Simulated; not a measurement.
Job for the program: R-RI-MP2/cc-pVQZ on C5H6O2 (SMILES OCc1ccco1). Files ending in .json are basis or fitting sets from the Basis Set Exchange.

Input for the program:
```yaml
crystal:
  periodic: [false, false, false]
  atoms:
    - {symbol: O, position_ang: [2.43451040, 0.43330166, 0.85230751]}
    - {symbol: C, position_ang: [1.69818580, -0.27518682, -0.14586438]}
    - {symbol: C, position_ang: [0.23033744, -0.09385088, -0.03633713]}
    - {symbol: C, position_ang: [-0.69454880, 0.59441275, -0.75280265]}
    - {symbol: C, position_ang: [-1.95438098, 0.39293339, -0.10327716]}
    - {symbol: C, position_ang: [-1.70485098, -0.40026143, 0.96604319]}
    - {symbol: O, position_ang: [-0.38034927, -0.71256003, 1.02336699]}
    - {symbol: H, position_ang: [2.13210849, 0.13198171, 1.71634134]}
    - {symbol: H, position_ang: [2.03127081, 0.11948446, -1.10441245]}
    - {symbol: H, position_ang: [1.94464099, -1.34331772, -0.11384646]}
    - {symbol: H, position_ang: [-0.50203629, 1.18054094, -1.63544207]}
    - {symbol: H, position_ang: [-2.91209044, 0.78786188, -0.39653875]}
    - {symbol: H, position_ang: [-2.32279718, -0.81533991, 1.74209909]}
basis:
  gaussian:
    orbitals: cc-pVQZ
    fitting: {mean_field: def2-universal-JKFIT, correlation: cc-pVQZ-RIFIT.json}
magnetization: {spin_polarized: false}
correlation: {method: mp2, electrons: outside_noble_gas}
scf: {lower_state_search: off}
```

Program output:

```
WARN dft: RAYON_NUM_THREADS=6 ignored (pool sized by the plan → 6); use --threads N
Functional definition: HF
these checks for a lower state are left out or cut short: stability, starts, cluster_reference, orbital_swaps, neighbouring_geometries, increment
integrals: 1.29 GiB planned
637 factors; integrals over basis functions are off by at most 3.9e0 eV
mean field: 1.96 GiB planned
mean field evaluation 1: about -9319.8441 eV, gradient 4.3e1 eV
mean field evaluation 2: about -9323.5474 eV, gradient 2.1e1 eV
mean field evaluation 4: about -9324.4111 eV, gradient 1.4e0 eV
mean field evaluation 8: about -9324.4162 eV, gradient 1.3e-6 eV
mean field -9324.41619113 eV, -342.6659747078 hartree, gradient 1.3e-6 eV, S^2 0.000000; 0 other end points of the search recorded, 0 dependent functions left out
7 core orbitals not correlated
1254 factors; their error is unknown
reference -9324.41619113 eV, -342.6659747078 hartree; 19, 19 occupied and 539, 539 virtual orbitals, 1254 factors
second order -37.10805306 eV of doubles, -0.00000000 eV of singles
Total energy: -9361.52424419 eV, -344.0296705048 hartree
Checks for a lower state left out: stability, starts, cluster_reference, orbital_swaps, neighbouring_geometries, increment
```

The calculation finished and met its thresholds.

Cost: around 17 core-seconds (rough).
